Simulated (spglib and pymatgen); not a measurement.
TbNi2B2C in I4/mmm

Space group I4/mmm (No. 139); a = b = 3.5665 Å, c = 10.2979 Å, α = β = γ = 90.00°

```json
[
 {"atom": "Tb", "site": "2a", "symmetry": "4/mmm", "x": "0.0000", "y": "0.0000", "z": "0.0000"},
 {"atom": "Ni", "site": "4d", "symmetry": "-4m2", "x": "0.0000", "y": "0.5000", "z": "0.2500"},
 {"atom": "B", "site": "4e", "symmetry": "4mm", "x": "0.0000", "y": "0.0000", "z": "0.3551"},
 {"atom": "C", "site": "2b", "symmetry": "4/mmm", "x": "0.0000", "y": "0.0000", "z": "0.5000"}
]
```

### Question
Do the factor-group analysis of the Γ-point phonons.

### Answer
Point group 4/mmm, 6 atoms in the primitive cell, 18 modes. Γ = A1g + B1g + 2Eg + 4A2u + 4Eu. Acoustic: A2u + Eu. IR active: 3A2u + 3Eu. Raman active: A1g + B1g + 2Eg. Silent: none. (Labels as in phonopy's character tables, standard setting.)

The structure is the DFT-relaxed one (GGA, GGA+U or r2SCAN) of Materials Project entry mp-6092. (spglib and pymatgen; tolerance 0.01 Å.)
